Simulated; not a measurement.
System: Na$_{3}$, net charge 0, doublet state. It need not be the lowest isomer of its formula. SMILES: [Na][Na][Na]
Coordinates optimised at B3LYP-D3(BJ)/def2-TZVP:
```xyz
3

Na    -2.2346    -0.7713     0.0293
Na     2.2343    -0.7722    -0.0208
Na     0.0002     1.5435    -0.0085
```
Charge 0, spin multiplicity 2.

**Question.** Give the harmonic wavenumbers at B3LYP-D3(BJ)/def2-TZVP (finite differences of forces, unscaled).

**Answer.** 35, 106, 136 cm⁻¹. Zero-point energy 0.4 kcal/mol.
